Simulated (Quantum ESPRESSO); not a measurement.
```xyz
4
Lattice="3.1883 0.0000 0.0000 -1.5942 2.7612 0.0000 0.0000 0.0000 5.2901" Properties=species:S:1:pos:R:3 pbc="T T T"
B      1.5942     0.9204     2.6072
B      0.0000     1.8408    -0.0378
P      1.5942     0.9204     4.6266
P      0.0000     1.8408     1.9816
```
The cell was made here from a computed Materials Project entry: B1 and its equivalents moved by 0.04 Å along (0.00, 0.00, -1.00), space group kept. The parent is BP in P6₃mc; whether this form has been observed was not checked. Stability against distortions was not tested.

A lattice sum over point charges, one formal value an element (B +3, P -3), with no Sternheimer factor, costs far less than a self-consistent run. Taken along the main axis of each site's self-consistent tensor, it gives:

```tsv
site	V along that axis, point charges (a.u.)
B (atoms 1, 2)	0.012
P (atoms 3, 4)	-0.012
```

**Question.** How do the values of the PAW reconstruction of the field gradient on a scalar-relativistic PBE ground state (a modified build of Quantum ESPRESSO, JTH datasets) compare?

**Answer.** 
```
site  Vzz, PAW (a.u.)  PAW over point charges
----  ---------------  ----------------------
B               0.031                     2.6
P               0.116                    -9.9
```
Along that axis the sign differs on P.  Cores are frozen. Against all-electron runs on small test molecules, this scheme's |Vzz| missed by +19 % on B. P had no test against all-electron runs.
